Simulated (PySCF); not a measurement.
Gas-phase reaction: 2 GeH2Cl2 + 2 Cl + NH → 2 GeHCl3 + NH3

Method: PySCF energies (xtb for GFN2) plus ideal-gas RRHO corrections (1 bar). † marks an energy on the PBE0/def2-TZVP geometry and frequencies; other levels use their own. MP2 and CCSD(T) freeze the core. 6-31G* has spherical d functions here. Open shells (unrestricted): Cl (multiplicity 2, electronic degeneracy 6), NH (multiplicity 3); the rest are closed-shell singlets. GFN2 has no spin-polarisation term. Spin-orbit splitting is ignored; it lowers the true energy and changes the entropy of Cl. B3LYP is the form with VWN-RPA correlation. Ge: all electrons, no relativistic terms. MP2 isn't extrapolated to the basis-set limit; its ΔH°(298 K) is -898.6 kJ in def2-SVP and -978.7 kJ in def2-TZVPP. CCSD(T) isn't extrapolated to the basis-set limit; its ΔH°(298 K) is -844.2 kJ in def2-SVP and -908.1 kJ in def2-TZVPP. The harmonic model lacks anharmonicity and excited electronic states, which grow with temperature; levels with a mode under 35 cm⁻¹ are left out.

| level | ΔE electronic, kJ | ΔH°(298 K), kJ | ΔS°(298 K), J/K | ΔG°(800 K), kJ |
|---|---|---|---|---|
| B3LYP/6-31G* | -892 | -859 | -267 | -643 |
| CCSD(T)/def2-TZVPP† | -941 | -908 | -268 | -692 |
| GFN2-xTB | -1166 | -1133 | -258 | -924 |
| MP2/def2-SVP† | -931 | -899 | -268 | -682 |
| MP2/def2-TZVPP† | -1012 | -979 | -268 | -762 |
| PBE/def2-TZVP† | -996 | -964 | -268 | -747 |
| r2SCAN/def2-TZVP† | -970 | -938 | -268 | -721 |
ΔH° is lowest at GFN2-xTB and highest at B3LYP/6-31G*. No reference value is set beside these.
